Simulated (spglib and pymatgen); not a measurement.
Space group P-3m1 (No. 164); a = b = 4.571 Å, c = 7.272 Å, α = β = 90.00°, γ = 120.00°

```
atom  site  symmetry       x       y       z
----  ----  --------  ------  ------  ------
Li      2d       3m.  0.6667  0.3333  0.3521
Li      1b      -3m.  0.0000  0.0000  0.5000
Sm      1a      -3m.  0.0000  0.0000  0.0000
Sb      2d       3m.  0.3333  0.6667  0.2527
```

List the spots of the zero-order Laue zone for the beam along [112].

one of each Friedel pair, out to 0.95 1/Å (kinematic intensities, thin crystal, no double diffraction; above 0.5 % of the strongest):

```csv
hkl,g (1/Å),d (Å),I (%)
1 -1 0,0.253,3.959,1.0
1 1 -1,0.459,2.181,12
2 0 -1,0.524,1.910,3.1
0 2 -1,0.524,1.910,100
3 -1 -1,0.682,1.466,60
1 -3 1,0.682,1.466,1.8
3 -3 0,0.758,1.320,74
4 -2 -1,0.886,1.129,3.9
2 -4 1,0.886,1.129,3.9
2 2 -2,0.917,1.090,2.7
3 1 -2,0.951,1.051,18
1 3 -2,0.951,1.051,20
```

Coordinates from mp-1018781 of the Materials Project (computed, not measured). By spglib and pymatgen, symprec 0.01 Å.
